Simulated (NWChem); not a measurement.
System: CH₂FNO₂Si; SMILES O[Si@@]1(F)N=CO1

```xyz
8

O      1.2864     1.3075     0.0651
Si     0.0034     0.3237    -0.0645
F     -1.3329     1.2113    -0.1134
N      0.1232    -1.0856    -1.1027
C      0.0021    -1.7190     0.0075
O     -0.1302    -0.9359     1.1213
H      1.1666     2.2098     0.3762
H     -0.0062    -2.8078     0.1672
```
Atoms are numbered in this order, from 1.

All runs: NWChem. Geometry: optimised at PBE0/def2-SVP. GIAO values for the isolated, static molecule; σ is the absolute isotropic shielding, δ = σ(reference) − σ with the isolated reference molecule computed at the same levels (13C: tetramethylsilane, 19F: trichlorofluoromethane, 1H: tetramethylsilane, 15N: ammonia, 17O: water, 29Si: tetramethylsilane).

Task: Estimate the computed values for KT2/pcSseg-1. Quantities: δ O1 (ppm); δ Si2 (ppm); δ F3 (ppm); δ N4 (ppm); δ C5 (ppm); δ O6 (ppm); δ H7 (ppm).

Result: 
| Item | Value |
|---|---|
| δ O1 (ppm) | 58.3 |
| δ Si2 (ppm) | -42.7 |
| δ F3 (ppm) | -161.0 |
| δ N4 (ppm) | 268.3 |
| δ C5 (ppm) | 171.8 |
| δ O6 (ppm) | 280.6 |
| δ H7 (ppm) | 2.94 |
